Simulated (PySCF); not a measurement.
Gas-phase reaction: SnBr4 + 3 H2 → SnH2 + 4 HBr

Method: PySCF energies plus ideal-gas RRHO corrections (1 bar). † marks an energy on the PBE0/def2-TZVP geometry and frequencies. MP2 and CCSD(T) freeze the core. All species are closed-shell singlets. B3LYP is the form with VWN-RPA correlation. Sn: scalar-relativistic def2 core potential, no spin-orbit coupling. Br: all electrons, no relativistic terms. SnH2: computed as isolated molecules; such fragments, hydroxides, amides, oligomers or adducts are transient or little studied in the gas. MP2 isn't extrapolated to the basis-set limit. CCSD(T) isn't extrapolated to the basis-set limit.

```
level               ΔH°(298 K), kJ
------------------  --------------
B3LYP/def2-TZVP†               375
BLYP/def2-TZVP†         (withheld)
CCSD(T)/def2-SVP†              363
HF/def2-TZVP†                  380
MP2/def2-SVP†                  415
MP2/def2-TZVPP†         (withheld)
PBE0/def2-QZVP†         (withheld)
PBE0/def2-SVP†                 368
r2SCAN/def2-TZVP†              438
LDA/def2-TZVP†          (withheld)
ωB97X-V/def2-TZVP†             420
```

Q: Some entries are withheld; supply them.

A: 
- BLYP/def2-TZVP†, ΔH°(298 K), kJ: 364
- MP2/def2-TZVPP†, ΔH°(298 K), kJ: 435
- PBE0/def2-QZVP†, ΔH°(298 K), kJ: 401
- LDA/def2-TZVP†, ΔH°(298 K), kJ: 408
